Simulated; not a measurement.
# Se on Ni(111): change of the work function

Aim: the work function of Ni(111) at several coverages of Se (fcc site), and the dipole that each adsorbate carries.

Calculated with an electronic-structure code; plane-wave DFT, PBE, built-in PAW.

**1. Set-up**

The cell holds 4 atoms: 4 Ni. Cell: a = 2.489 Å, b = 2.489 Å, c = 24.097 Å, α = 90.0°, β = 90.0°, γ = 60.0°. Vacuum lies along c.

**2. The clean slab**

The bare slab comes first, as the zero from which every change is counted. The two lowest layers are held at bulk places and the upper ones relax. The dipole correction removes the false field that a one-sided slab makes across the periodic vacuum, so each face gets a flat vacuum level of its own.

input.yaml reads:

```yaml
crystal:
  lattice:
    - [2.4890158698, 0.0, 0.0]
    - [1.2445079349, 2.1555509736, 0.0]
    - [0.0, 0.0, 24.0968188426]
  atoms:
    - { symbol: Ni, position: [0.0, 0.0, 0.3734932839], spin: 0.7 }
    - { symbol: Ni, position: [0.3333333333, 0.3333333333, 0.4578310946], spin: 0.7 }
    - { symbol: Ni, position: [0.6666666667, 0.6666666667, 0.5421689054], spin: 0.7 }
    - { symbol: Ni, position: [0.0, 0.0, 0.6265067161], spin: 0.7 }
magnetization:
  spin_polarized: true
kpoints:
  mp_grid: { grid: [12, 12, 1] }
hamiltonian:
  xc: pbe
scf:
  occupations: { method: fermi_dirac, width: 0.1 }
  convergence: { dr2_threshold: 1.0e-08 }
efield:
  axis: 3
  dipole_correction: true
  ramp_position: 0.97
  ramp_width: 0.06
relax:
  f_tol: 0.02
  max_steps: 60
  constraints: [{ sites: [0, 1] }]
output:
  write_potential: true
  write_density: true
  volumetric_format: npy
```

Run with:

```bash
$ dft run input.yaml --threads 4 --pin off --max-ram 16384MiB --backend cpu --events-out ev --progress --plain --runs-dir out
```

Numbers of over 12 decimals in the logs are rounded to 6 here.

What it wrote:

```text
Engine: dft, aarch64-unknown-linux-gnu
Pseudopotentials: kind: paw
Pseudopotential: Ni, paw, valence charge 18, recommended cutoff 420 eV (normal), Ni.paw
Functional definition: PBE
  parameter kappa = 0.804
  parameter beta = 0.066725
  exchange = pbe_x(kappa = kappa, mu = beta*pi^2/3)
  correlation = pbe_c(beta = beta)
Crystal: 4 atoms, lattice volume = 129.284 Å³
Basis set: ecut = 420 eV, 2439 PW (Γ), exchange–correlation on 36×36×324 points (8 copies of the dense FFT grid, shifted against one another)
Bands: 45, of which v1, the nominal top of the filled ones, is band 36 counted from 1 (35 counted from 0)
Symmetry: 6 space group operations
k-points: 19 of 144 (time reversal used)
Non-local potential: Ni, projectors of the file, l = 0: 3, l = 1: 2, l = 2: 3, l = 3: 1
PAW form: soft (Blöchl's): semilocal exchange-correlation on the pseudo side does not see the compensation charge
PAW one-centre angular grid: Ni, 590 points (default); XC on 64 Gauss nodes
Initial density: superposition of atomic densities (neutral atoms: chi_scale 0, normalization atom)
Starting moments: Σ|m| = 2.8 μB on 4 of 4 sites
Initial wavefunctions: pseudopotential atomic-orbital guess
Functional: x = pbe(κ = 0.804, μ = 0.219515), c = pbe(β = 0.066725)
SCF iter   1: F=—  HF=-23353.905145 eV  |F-HF|=—  |Δ(HF+E_count)|=         —  Δρ=2.86e-2 (↑1.12e-2 ↓2.86e-2)  dr2=2.62e0  dr2_m=2.76e-1  M=2.997 μB ∫|m|=3.146 μB  β_m=1.00  ethr=3.10e-3  p=0.000 e·Å  D=3.58e-13 V/Å  ΔV_dip=-0.00 eV  dr2_dipole=4.80e-7  V_vac-E_F(+/−)=7.25/7.25 eV  ⟨swp⟩=10.9  Hψ=8806  notcnv=0  defer=16
Mixer restart at iter 1: flushing history
efield: sawtooth ramp at fractional position 0.9700 (set: `efield.ramp_position`, or a place that a band, a saddle search or an elastic batch's reference lends), width 0.0600; the density the first Hamiltonian is built on has a dipole p = 0.000 e·Å; the dipole correction subtracts the counter field D = 3.58e-13 V/Å, which shifts the + side's vacuum level by -0.00 eV against the − side's; the planar-averaged density in the ramp window peaks in size at 7.6e-6 e/Å³
preconditioner: auto → LDOS  [metal: Δε(μ)=0.005 eV  Ē_g=7.174 eV  σ=0.100 eV  W_gap=0.01  n_scr=18 (ndim 8)  ℏωp=20.7 eV  f_vac=0.604  D(μ)=7.90/eV (n_scr^D=102)]
spin=Collinear: LDOS preconditioning applied to the charge; magnetization (m = ρ↑ − ρ↓) channel mixes plain (no charge-response kernel on spin).
SCF iter   2: F=—  HF=-23354.537091 eV  |F-HF|=—  |Δ(HF+E_count)|=   6.32e-1  Δρ=1.21e-2 (↑1.21e-2 ↓9.37e-3)  dr2=4.70e-1  dr2_m=6.08e-3  M=2.950 μB ∫|m|=3.239 μB  β_m=0.32  ethr=3.10e-3  p=-0.000 e·Å  D=-1.18e-5 V/Å  ΔV_dip=0.00 eV  dr2_dipole=1.68e-7  V_vac-E_F(+/−)=6.45/6.45 eV  ⟨swp⟩=2.3  Hψ=2954  notcnv=0  defer=39
density mixer auto → msr1: a metal under ldos (density of states about μ 3.85 of a free-electron gas's, 18 screened modes)
SCF iter   3: F=—  HF=-23355.900692 eV  |F-HF|=—  |Δ(HF+E_count)|=    1.36e0  Δρ=6.31e-3 (↑6.31e-3 ↓4.98e-3)  dr2=1.22e-1  dr2_m=5.55e-3  M=2.942 μB ∫|m|=3.263 μB  β_m=0.52  ethr=6.53e-4  p=-0.000 e·Å  D=-2.38e-7 V/Å  ΔV_dip=0.00 eV  dr2_dipole=6.09e-9  V_vac-E_F(+/−)=6.01/6.01 eV  ⟨swp⟩=3.0  Hψ=2841  notcnv=0  defer=40
SCF iter   4: F=—  HF=-23357.393573 eV  |F-HF|=—  |Δ(HF+E_count)|=         —  Δρ=6.98e-3 (↑4.12e-3 ↓6.98e-3)  dr2=1.03e-1  dr2_m=3.75e-3  M=2.826 μB ∫|m|=3.215 μB  β_m=0.52  ethr=1.70e-4  p=-0.000 e·Å  D=-2.46e-6 V/Å  ΔV_dip=0.00 eV  dr2_dipole=3.12e-9  V_vac-E_F(+/−)=5.44/5.44 eV  ⟨swp⟩=3.7  Hψ=3872  notcnv=0  defer=38
SCF iter   5: F=—  HF=-23357.642354 eV  |F-HF|=—  |Δ(HF+E_count)|=   2.49e-1  Δρ=4.88e-3 (↑1.50e-3 ↓4.88e-3)  dr2=3.19e-2  dr2_m=5.57e-3  M=2.736 μB ∫|m|=3.135 μB  β_m=0.76  ethr=1.43e-4  p=0.000 e·Å  D=9.90e-7 V/Å  ΔV_dip=-0.00 eV  dr2_dipole=4.35e-9  V_vac-E_F(+/−)=5.26/5.26 eV  ⟨swp⟩=2.4  Hψ=2763  notcnv=0  defer=40
SCF iter   6: F=—  HF=-23357.693928 eV  |F-HF|=—  |Δ(HF+E_count)|=   5.16e-2  Δρ=2.88e-3 (↑1.47e-3 ↓2.88e-3)  dr2=1.26e-2  dr2_m=1.52e-3  M=2.669 μB ∫|m|=3.070 μB  β_m=0.86  ethr=4.44e-5  p=-0.000 e·Å  D=-5.87e-6 V/Å  ΔV_dip=0.00 eV  dr2_dipole=2.12e-8  V_vac-E_F(+/−)=5.15/5.15 eV  ⟨swp⟩=2.2  Hψ=2708  notcnv=0  defer=40
SCF iter   7: F=—  HF=-23357.694448 eV  |F-HF|=—  |Δ(HF+E_count)|=   5.20e-4  Δρ=2.31e-3 (↑1.35e-3 ↓2.31e-3)  dr2=9.68e-3  dr2_m=5.46e-4  M=2.662 μB ∫|m|=3.065 μB  β_m=0.72  ethr=1.75e-5  p=0.000 e·Å  D=1.37e-5 V/Å  ΔV_dip=-0.00 eV  dr2_dipole=5.02e-8  V_vac-E_F(+/−)=5.06/5.06 eV  ⟨swp⟩=2.7  Hψ=3609  notcnv=0  defer=46
SCF iter   8: F=—  HF=-23357.693229 eV  |F-HF|=—  |Δ(HF+E_count)|=   1.22e-3  Δρ=4.06e-4 (↑1.85e-4 ↓4.06e-4)  dr2=3.64e-4  dr2_m=1.71e-5  M=2.660 μB ∫|m|=3.064 μB  β_m=0.68  ethr=1.34e-5  p=-0.000 e·Å  D=-3.61e-6 V/Å  ΔV_dip=0.00 eV  dr2_dipole=1.02e-8  V_vac-E_F(+/−)=5.09/5.09 eV  ⟨swp⟩=2.0  Hψ=2577  notcnv=0  defer=48
SCF iter   9: F=—  HF=-23357.693190 eV  |F-HF|=—  |Δ(HF+E_count)|=   3.90e-5  Δρ=1.79e-4 (↑7.00e-5 ↓1.79e-4)  dr2=3.02e-5  dr2_m=1.70e-5  M=2.661 μB ∫|m|=3.067 μB  β_m=0.69  ethr=5.05e-7  p=0.000 e·Å  D=3.88e-6 V/Å  ΔV_dip=-0.00 eV  dr2_dipole=1.52e-8  V_vac-E_F(+/−)=5.09/5.09 eV  ⟨swp⟩=3.2  Hψ=3585  notcnv=0  defer=48
SCF iter  10: F=—  HF=-23357.693186 eV  |F-HF|=—  |Δ(HF+E_count)|=   3.73e-6  Δρ=5.06e-5 (↑4.30e-5 ↓5.06e-5)  dr2=1.84e-6  dr2_m=2.32e-6  M=2.661 μB ∫|m|=3.067 μB  β_m=0.80  ethr=4.19e-8  p=-0.000 e·Å  D=-3.65e-6 V/Å  ΔV_dip=0.00 eV  dr2_dipole=5.47e-9  V_vac-E_F(+/−)=5.08/5.08 eV  ⟨swp⟩=2.1  Hψ=2596  notcnv=0  defer=48
SCF iter  11: F=—  HF=-23357.693187 eV  |F-HF|=—  |Δ(HF+E_count)|=   9.69e-7  Δρ=2.04e-5 (↑1.28e-5 ↓2.04e-5)  dr2=6.04e-7  dr2_m=1.91e-7  M=2.661 μB ∫|m|=3.067 μB  β_m=0.87  ethr=2.55e-9  p=0.000 e·Å  D=7.85e-6 V/Å  ΔV_dip=-0.00 eV  dr2_dipole=2.85e-8  V_vac-E_F(+/−)=5.08/5.08 eV  ⟨swp⟩=2.1  Hψ=2536  notcnv=0  defer=48
SCF iter  12: F=—  HF=-23357.693187 eV  |F-HF|=—  |Δ(HF+E_count)|=   2.54e-7  Δρ=1.80e-5 (↑1.52e-5 ↓1.80e-5)  dr2=9.37e-7  dr2_m=1.72e-8  M=2.661 μB ∫|m|=3.067 μB  β_m=0.65  ethr=8.40e-10  p=-0.000 e·Å  D=-1.24e-5 V/Å  ΔV_dip=0.00 eV  dr2_dipole=7.49e-8  V_vac-E_F(+/−)=5.08/5.08 eV  ⟨swp⟩=2.4  Hψ=3336  notcnv=0  defer=48
SCF iter  13: F=—  HF=-23357.693187 eV  |F-HF|=—  |Δ(HF+E_count)|=   2.15e-7  Δρ=3.06e-6 (↑2.12e-6 ↓3.06e-6)  dr2=3.80e-8  dr2_m=2.53e-9  M=2.661 μB ∫|m|=3.067 μB  β_m=0.82  ethr=8.40e-10  p=-0.000 e·Å  D=-2.07e-6 V/Å  ΔV_dip=0.00 eV  dr2_dipole=9.62e-9  V_vac-E_F(+/−)=5.08/5.08 eV  ⟨swp⟩=2.1  Hψ=2509  notcnv=0  defer=48
[...]
density mixer auto → msr1: a metal under ldos (density of states about μ 3.54 of a free-electron gas's, 18 screened modes)
SCF iter   3: F=—  HF=-23357.695252 eV  |F-HF|=—  |Δ(HF+E_count)|=   3.46e-6  Δρ=3.61e-4 (↑3.61e-4 ↓2.26e-4)  dr2=1.98e-4  dr2_m=3.76e-5  M=2.664 μB ∫|m|=3.069 μB  β_m=0.44  ethr=1.15e-6  p=0.001 e·Å  D=1.05e-3 V/Å  ΔV_dip=-0.03 eV  dr2_dipole=3.96e-5  V_vac-E_F(+/−)=5.05/5.08 eV  ⟨swp⟩=1.8  Hψ=2160  notcnv=0  defer=48
SCF iter   4: F=—  HF=-23357.695307 eV  |F-HF|=—  |Δ(HF+E_count)|=   5.46e-5  Δρ=1.71e-4 (↑1.71e-4 ↓1.57e-4)  dr2=3.30e-5  dr2_m=2.06e-5  M=2.663 μB ∫|m|=3.067 μB  β_m=0.46  ethr=2.74e-7  p=0.001 e·Å  D=8.26e-4 V/Å  ΔV_dip=-0.02 eV  dr2_dipole=2.45e-8  V_vac-E_F(+/−)=5.06/5.08 eV  ⟨swp⟩=1.5  Hψ=1942  notcnv=0  defer=48
SCF iter   5: F=—  HF=-23357.695322 eV  |F-HF|=—  |Δ(HF+E_count)|=   1.50e-5  Δρ=7.39e-5 (↑5.22e-5 ↓7.39e-5)  dr2=5.11e-6  dr2_m=4.02e-6  M=2.662 μB ∫|m|=3.067 μB  β_m=0.61  ethr=4.58e-8  p=0.000 e·Å  D=6.00e-4 V/Å  ΔV_dip=-0.01 eV  dr2_dipole=8.35e-7  V_vac-E_F(+/−)=5.07/5.08 eV  ⟨swp⟩=2.2  Hψ=2990  notcnv=0  defer=48
SCF iter   6: F=—  HF=-23357.695328 eV  |F-HF|=—  |Δ(HF+E_count)|=   6.07e-6  Δρ=4.54e-5 (↑4.33e-5 ↓4.54e-5)  dr2=5.56e-6  dr2_m=7.72e-7  M=2.661 μB ∫|m|=3.066 μB  β_m=0.57  ethr=7.10e-9  p=0.000 e·Å  D=4.49e-4 V/Å  ΔV_dip=-0.01 eV  dr2_dipole=1.55e-7  V_vac-E_F(+/−)=5.07/5.08 eV  ⟨swp⟩=3.1  Hψ=3523  notcnv=0  defer=48
SCF iter   7: F=—  HF=-23357.695328 eV  |F-HF|=—  |Δ(HF+E_count)|=   4.71e-7  Δρ=2.52e-5 (↑2.52e-5 ↓1.49e-5)  dr2=2.59e-6  dr2_m=2.45e-7  M=2.661 μB ∫|m|=3.065 μB  β_m=0.52  ethr=7.10e-9  p=0.000 e·Å  D=3.65e-4 V/Å  ΔV_dip=-0.01 eV  dr2_dipole=9.20e-7  V_vac-E_F(+/−)=5.07/5.08 eV  ⟨swp⟩=2.1  Hψ=2796  notcnv=0  defer=48
SCF iter   8: F=—  HF=-23357.695328 eV  |F-HF|=—  |Δ(HF+E_count)|=   1.09e-7  Δρ=1.02e-5 (↑9.83e-6 ↓1.02e-5)  dr2=4.19e-8  dr2_m=1.01e-7  M=2.661 μB ∫|m|=3.065 μB  β_m=0.69  ethr=3.59e-9  p=0.000 e·Å  D=3.80e-4 V/Å  ΔV_dip=-0.01 eV  dr2_dipole=2.31e-9  V_vac-E_F(+/−)=5.07/5.08 eV  ⟨swp⟩=2.4  Hψ=2348  notcnv=0  defer=48
SCF iter   9: F=—  HF=-23357.695329 eV  |F-HF|=—  |Δ(HF+E_count)|=   1.88e-7  Δρ=4.90e-6 (↑4.06e-6 ↓4.90e-6)  dr2=1.37e-7  dr2_m=1.16e-8  M=2.660 μB ∫|m|=3.065 μB  β_m=0.62  ethr=5.82e-11  p=0.000 e·Å  D=3.76e-4 V/Å  ΔV_dip=-0.01 eV  dr2_dipole=2.32e-9  V_vac-E_F(+/−)=5.07/5.08 eV  ⟨swp⟩=3.1  Hψ=3692  notcnv=0  defer=48
SCF iter  10: F=—  HF=-23357.695329 eV  |F-HF|=—  |Δ(HF+E_count)|=   1.71e-9  Δρ=2.50e-6 (↑2.50e-6 ↓2.28e-6)  dr2=2.54e-8  dr2_m=3.15e-9  M=2.660 μB ∫|m|=3.065 μB  β_m=0.56  ethr=5.82e-11  p=0.000 e·Å  D=3.70e-4 V/Å  ΔV_dip=-0.01 eV  dr2_dipole=7.77e-9  V_vac-E_F(+/−)=5.07/5.08 eV  ⟨swp⟩=2.3  Hψ=3260  notcnv=0  defer=48
SCF iter  11: F=—  HF=-23357.695329 eV  |F-HF|=—  |Δ(HF+E_count)|=   4.01e-9  Δρ=1.37e-6 (↑1.37e-6 ↓1.25e-6)  dr2=3.06e-9  dr2_m=1.07e-9  M=2.660 μB ∫|m|=3.065 μB  β_m=0.56  ethr=3.52e-11  p=0.000 e·Å  D=3.74e-4 V/Å  ΔV_dip=-0.01 eV  dr2_dipole=4.16e-10  V_vac-E_F(+/−)=5.07/5.08 eV  ⟨swp⟩=2.0  Hψ=2494  notcnv=0  defer=48
SCF iter  12: F=—  HF=-23357.695329 eV  |F-HF|=—  |Δ(HF+E_count)|=  2.91e-11  Δρ=9.58e-7 (↑9.58e-7 ↓4.74e-7)  dr2=1.32e-9  dr2_m=5.62e-10  M=2.660 μB ∫|m|=3.065 μB  β_m=0.78  ethr=4.26e-12  p=0.000 e·Å  D=3.75e-4 V/Å  ΔV_dip=-0.01 eV  dr2_dipole=6.95e-11  V_vac-E_F(+/−)=5.07/5.08 eV  ⟨swp⟩=2.1  Hψ=2475  notcnv=0  defer=48
SCF iter  13: F=—  HF=-23357.695329 eV  |F-HF|=—  |Δ(HF+E_count)|=   1.55e-9  Δρ=2.67e-6 (↑4.00e-7 ↓2.67e-6)  dr2=1.68e-8  dr2_m=1.71e-9  M=2.660 μB ∫|m|=3.065 μB  β_m=0.89  ethr=1.84e-12  p=0.000 e·Å  D=3.77e-4 V/Å  ΔV_dip=-0.01 eV  dr2_dipole=1.69e-11  V_vac-E_F(+/−)=5.07/5.08 eV  ⟨swp⟩=2.1  Hψ=2451  notcnv=0  defer=48
SCF iter  14: F=-23357.695329 eV  HF=-23357.695329 eV  |F-HF|=3.21e-9  |Δ(HF+E_count)|=  6.80e-10  Δρ=9.79e-7 (↑4.19e-7 ↓9.79e-7)  dr2=3.30e-9  dr2_m=1.18e-10  M=2.660 μB ∫|m|=3.065 μB  ethr=1.84e-12  p=0.000 e·Å  D=3.78e-4 V/Å  ΔV_dip=-0.01 eV  dr2_dipole=6.52e-10  V_vac-E_F(+/−)=5.07/5.08 eV  ⟨swp⟩=6.4  Hψ=10591  notcnv=0
SCF 3 converged in 14 iterations: F = -23357.695329 eV  dr2 = 3.30e-9
relax step   3: F+E_penalty+E_count = -23357.69532856 eV  Δ(F+E_penalty+E_count) = -7.169e-4 eV  max|allowed force component| = 2.492e-3 eV/Å  Δτ_max = 0.0193 Å  (14 SCF iters, accepted)
NSCF: frozen V_eff on 19 k-points
the band table was solved once a step of the walk had ended and its energy, with any forces and stress, was formed, with the checks that follow a solve (9205 applications of the Hamiltonian). They found nothing against the state; the energy, forces and stress were not computed again (output.eigenvalues in the input reference)
WARN: The output density's exchange-correlation potential varies sharply where the density is thin. Do not read a vacuum level from v_tot or v_xc, or from such a field of the output density. On a cell that repeats whose density bears no net charge and no dipole along the vacuum's axis use v_es (v_loc + v_h of the components); under efield.dipole_correction with no amplitude use v_es + v_field, which holds any externa [...]
SCF converged after 14 iterations
Magnetization: 2.6604 μB (37.3302 up, 34.6698 down)
Absolute magnetization: 3.0681 μB (∫|ρ↑−ρ↓|, with the PAW one-centre terms)
Spin contamination: 0.0397 ħ² per cell (⟨S²⟩ above its minimum at these occupations)
Per-site moments (μB) at R_I (Å): [(0.697093, 1.026719), (0.715500, 1.024444), (0.716982, 1.017614), (0.700575, 1.017614)]
Free energy (F): -23357.695329 eV
Harris-Foulkes:  -23357.695329 eV  (|F-HF|=3.21e-9)
Internal energy: -23357.459514 eV  (E = F + TS)
E sigma→0 (E₀):  -23357.577421 eV
Entropy (-TS):   -0.235815 eV (-58.954 meV/atom)
Fermi energy:    2.806611 eV
Dipole field:    D = 0.000421 V/Å  (p = 0.000301 e·Å, saw-weighted, corrected)
Work function:   Φ+ = 5.0720 eV   Φ− = 5.0821 eV
Levels:          The Fermi level and band energies are counted from a zero that moves with the ramp; work functions are not
--- Per-component energies (eV) ---
  E_band       = -2233.047899
  E_kinetic    = 1126.070205
  E_local      = -172553.849253  (includes V_loc(G=0)·N_el)
  E_nonlocal   = 2547.333315
  E_hartree    = 84594.355763
  E_xc         = -336.334421
  E_vxc        = -433.429845  (∫ρ·V_xc dr)
  E_paw        = -6522.740077  (= ΣΔE_a)
  E_vpaw       = -2107.890493  (= ΣTr[D̂ρ^β])
  E_aug_tail   = 0.002094  (compensation charges beyond the density's cutoff)
  E_efield     = 0.000000  (sawtooth field / dipole correction)
  E_vefield    = 0.000308  (∫n·V_field dr)
  E_ewald      = 67787.702860
  E_smearing   = -0.235815  (= −TS)
  E_closure    = -0.000000  (closes the sum)
  Σ components = -23357.695329   (vs F -23357.695329, Δ=0.00e0)
--- Forces (eV/Å), atoms counted from 1 ---
  atom   1  Ni    -0.00000000    -0.00000000     0.14360150
  atom   2  Ni    -0.00000000     0.00000000    -0.14452133
  atom   3  Ni     0.00000000     0.00000000    -0.00158587
  atom   4  Ni    -0.00000000     0.00000000     0.00249198
  max |Σ_I F_I| component: 1.37e-5 eV/Å
--- Band table (eV; the first three rows and the last of 38) ---
  k-point 0 ↑: bands = [... 32 lower, 1.4980, 1.6464, 1.6464, 2.0208, 2.0208, 2.1301, 2.1788, 2.1788, ... 5 higher]
  k-point 1 ↑: bands = [... 32 lower, 1.4402, 1.5080, 1.6627, 1.6938, 1.8504, 2.0182, 2.1827, 2.7997, ... 5 higher]
  k-point 2 ↑: bands = [... 32 lower, 1.2167, 1.3936, 1.5035, 1.6730, 2.0108, 2.1822, 2.1914, 3.6577, ... 5 higher]
  k-point 18 ↓: bands = [... 32 lower, 2.7441, 2.8850, 2.8850, 2.8927, 7.8453, 8.0826, 8.0958, 8.8517, ... 5 higher]
--- Relaxed structure (3 steps of the walk, 3 accepted, 0 SCFs on fresh bases) ---
  F+E_penalty+E_count = -23357.69532856 eV   max|allowed force component| = 2.492e-3 eV/Å
  atoms:
    - { symbol: Ni, position: [0.0, 0.0, 0.373493] }
    - { symbol: Ni, position: [0.333333, 0.333333, 0.4578310946] }
    - { symbol: Ni, position: [0.666667, 0.666667, 0.541888] }
    - { symbol: Ni, position: [0, 0.0, 0.625102] }
```

It took 22 s on 4 threads of Arm Neoverse V2, shared host; peak memory 0.53 GiB.

Step by step:

| step | energy less that of the first step (eV) | largest force component (eV/Å) |
| --- | --- | --- |
| 1 | 0.0000 | 0.1468 |
| 2 | -0.0014 | 0.0868 |
| 3 | -0.0021 | 0.0025 |

The run keeps the 6 symmetry operations that it works with, so distortions that break them were not tested.

The atoms that moved most (Å):

| atom | dx | dy | dz | length |
| --- | --- | --- | --- | --- |
| Ni4 | 0.000 | 0.000 | -0.034 | 0.034 |
| Ni3 | 0.000 | 0.000 | -0.007 | 0.007 |

Final coordinates:

```xyz
4
Lattice="2.4890 0.0000 0.0000 1.2445 2.1556 0.0000 0.0000 0.0000 24.0968" Properties=species:S:1:pos:R:3
Ni    0.0000    0.0000    9.0000
Ni    1.2445    0.7185   11.0323
Ni    2.4890    1.4370   13.0578
Ni    0.0000    0.0000   15.0630
```

This step gave:

* energy at zero smearing: -23357.5774 eV
* total moment: 2.660 μB
* site moments: 0.6971, 0.7155, 0.7170, 0.7006 μB
* work function, upper face: 5.072 eV
* dipole along the normal: 3.01e-4 e·Å

Running mean over 2.032 Å of the planar mean; the ramp of the sawtooth is left out. Electron's electrostatic potential energy less the Fermi level against z:

| z (Å) | electron's electrostatic potential energy less the Fermi level (eV) |
| --- | --- |
| 3 | 5.08 |
| 4 | 5.08 |
| 5 | 5.08 |
| 6 | 5.03 |
| 7 | 4.40 |
| 8 | -3.19 |
| 9 | -10.0 |
| 10 | -10.3 |
| 11 | -10.4 |
| 12 | -10.5 |
| 13 | -10.4 |
| 14 | -10.6 |
| 15 | -10.2 |
| 16 | -3.97 |
| 17 | 4.26 |
| 18 | 5.01 |
| 19 | 5.07 |
| 20 | 5.07 |
| 21 | 5.07 |

Site moment by atom:

| atom | site moment (μB) |
| --- | --- |
| Ni1 | 0.697 |
| Ni2 | 0.715 |
| Ni3 | 0.717 |
| Ni4 | 0.701 |

The relaxation took 3 steps and lowered the energy by 0.0021 eV; the largest force on the free atoms ends at 0.0025 eV/Å.

The work function of the upper face is 5.07 eV.

(Part 1 of 4 ends here.)

[Logs are printed without paths, hosts, clocks, repeated set-up lines and the standing remarks that a program may print on its own settings, such as how far it seeks lower states.]

[Hosts, paths, dates, database ids (printed as entryN), source tags and the programs' standing remarks are cut or masked in the printed files.]

[Maps of the electrostatic potential energy from the program leave out the sawtooth potential of an applied field or a dipole correction, so their vacuum need not be flat; planar profiles and work functions include it.]
